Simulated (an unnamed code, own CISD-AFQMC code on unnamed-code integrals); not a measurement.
Isomers of CHNS. All species are isolated molecules in the gas phase. Strings in code marks are SMILES.

Quantity: electronic energy of isomers of CHNS relative to `N=C=S`, in kJ/mol. AFQMC values (own CISD-AFQMC code on the unnamed code integrals) carry a statistical error of up to ±1.48 kJ/mol (one standard error) and the bias of the phaseless constraint.

Case: `N#CS`. Geometry of `SC#N` (neutral, multiplicity 1, Å):

```xyz
4

N      1.7627    -0.2697     0.0053
C      0.6629     0.0814     0.0018
S     -0.9134     0.6972    -0.0034
H     -1.5122    -0.5089    -0.0038
```

**Question.** What is the computed electronic energy of isomers of CHNS relative to `N=C=S` (composite: frozen-core CCSD(T) with HF/cc-pVQZ and the correlation energy extrapolated as X^-3 from cc-pVTZ and cc-pVQZ, plus phaseless AFQMC minus CCSD(T) in cc-pVDZ // B3LYP-D3(BJ)/def2-TZVP (unnamed code))?

**Answer.** 33.86 kJ/mol.
